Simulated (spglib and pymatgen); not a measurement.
Space group I4/mmm (No. 139); a = 4.1153 Å, b = 4.1153 Å, c = 17.0148 Å, α = 90.00°, β = 90.00°, γ = 90.00°

```tsv
atom	site	symmetry	x	y	z
Ba	4e	4mm	0.0000	0.0000	0.1537
Co	2b	4/mmm	0.0000	0.0000	0.5000
F	4e	4mm	0.0000	0.0000	0.3799
F	4d	-4m2	0.0000	0.5000	0.2500
F	4c	mmm.	0.0000	0.5000	0.0000
```

**Question.** With the formal charges Ba +2, Co +2, F -1, give the electrostatic site potentials and the Ewald energy per formula unit.

**Answer.** Ewald energy -85.73 eV per Ba2CoF6 (-8272 kJ/mol). Potentials: Ba (4e) -17.52 V, Co (2b) -21.10 V, F (4e) 9.90 V, F (4d) 7.70 V, F (4c) 11.99 V (zero of potential: the cell average). This is the point-charge term alone, without repulsion, polarisation or covalency.

The structure is the DFT-relaxed one (GGA, GGA+U or r2SCAN) of Materials Project entry mp-555162. Worked out with spglib and pymatgen to 0.01 Å.
